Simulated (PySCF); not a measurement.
Gas-phase reaction: BH2Cl + 2 BF + 3 Cl ⇌ BF2 + 2 BHCl2

Method: PySCF energies plus ideal-gas RRHO corrections (1 bar). † marks an energy on the PBE0/def2-TZVP geometry and frequencies; other levels use their own. MP2 and CCSD(T) freeze the core. 6-31G* has spherical d functions here. Open shells (unrestricted): Cl (multiplicity 2, electronic degeneracy 6), BF2 (multiplicity 2); the rest are closed-shell singlets. Spin-orbit splitting is ignored; it lowers the true energy and changes the entropy of Cl. B3LYP is the form with VWN-RPA correlation. BH2Cl: computed as isolated molecules; such fragments, hydroxides, amides, oligomers or adducts are transient or little studied in the gas. MP2 isn't extrapolated to the basis-set limit; its ΔH°(298 K) is -1106.0 kJ in def2-SVP and -1132.1 kJ in def2-TZVPP. CCSD(T) isn't extrapolated to the basis-set limit; its ΔH°(298 K) is -1021.3 kJ in def2-SVP and -1034.5 kJ in def2-TZVPP. The harmonic model lacks anharmonicity and excited electronic states, which grow with temperature; levels with a mode under 35 cm⁻¹ are left out.

ΔH° and ΔS° at 298 K: B3LYP/def2-TZVP† -1056 kJ, -357 J/K; BLYP/def2-TZVP† -1045 kJ, -357 J/K; CCSD(T)/def2-SVP† -1021 kJ, -357 J/K; HF/6-31G* -841 kJ, -359 J/K; MP2/def2-SVP† -1106 kJ, -357 J/K; PBE0/def2-QZVP† -1130 kJ, -357 J/K.

**Question.** With the heat capacities included, give log10 K (1 bar) at 500, 1000, 1200, 1600, 1800 K from B3LYP/def2-TZVP†, BLYP/def2-TZVP†, CCSD(T)/def2-SVP†, HF/6-31G*, MP2/def2-SVP†, PBE0/def2-QZVP†.

**Answer.** 
| T (K) | B3LYP/def2-TZVP† | BLYP/def2-TZVP† | CCSD(T)/def2-SVP† | HF/6-31G* | MP2/def2-SVP† | PBE0/def2-QZVP† |
|---|---|---|---|---|---|---|
| 500 | 91.6 | 90.4 | 87.9 | 69.0 | 96.8 | 99.3 |
| 1000 | 36.2 | 35.6 | 34.4 | 24.8 | 38.8 | 40.1 |
| 1200 | 27.0 | 26.5 | 25.4 | 17.5 | 29.1 | 30.2 |
| 1600 | 15.4 | 15.1 | 14.3 | 8.3 | 17.1 | 17.9 |
| 1800 | 11.6 | 11.3 | 10.6 | 5.2 | 13.0 | 13.7 |
